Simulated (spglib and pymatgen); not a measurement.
Film: KCd4P3, R-3m, hexagonal axes (No. 166), a = b = 4.3686 Å, c = 35.7872 Å, α = β = 90.00°, γ = 120.00°.

Substrate: ZnO, P6₃mc (No. 186), a = b = 3.2373 Å, c = 5.2221 Å, α = β = 90.00°, γ = 120.00°; face (001).

Task: Find a small coincidence cell for low-index faces of KCd4P3 on ZnO (001), and its misfit.

Result: Several could match; the one computed here: lattice matching after Zur and McGill, cells up to 250 Å², about 3 % in length and 1 % in angle, strain as put on the film; geometry alone, chemistry at the interface ignored.

```json
[
 {"film face": "(001)", "film meshes": "4", "substrate meshes": "7", "area (Å²)": "63.5", "side 1 (Å)": "8.57", "side 2 (Å)": "8.57", "angle (°)": "60.0", "strain 1 (%)": "-2.0", "strain 2 (%)": "-2.0"},
 {"film face": "(100)", "film meshes": "none", "substrate meshes": "–", "area (Å²)": "–", "side 1 (Å)": "–", "side 2 (Å)": "–", "angle (°)": "–", "strain 1 (%)": "–", "strain 2 (%)": "–"},
 {"film face": "(110)", "film meshes": "none", "substrate meshes": "–", "area (Å²)": "–", "side 1 (Å)": "–", "side 2 (Å)": "–", "angle (°)": "–", "strain 1 (%)": "–", "strain 2 (%)": "–"},
 {"film face": "(012)", "film meshes": "none", "substrate meshes": "–", "area (Å²)": "–", "side 1 (Å)": "–", "side 2 (Å)": "–", "angle (°)": "–", "strain 1 (%)": "–", "strain 2 (%)": "–"}
]
```

ZnO: Structure: Materials Project mp-2133, relaxed with DFT.

Structure: Materials Project mp-1080467, relaxed with DFT. Worked out with spglib and pymatgen to 0.01 Å.
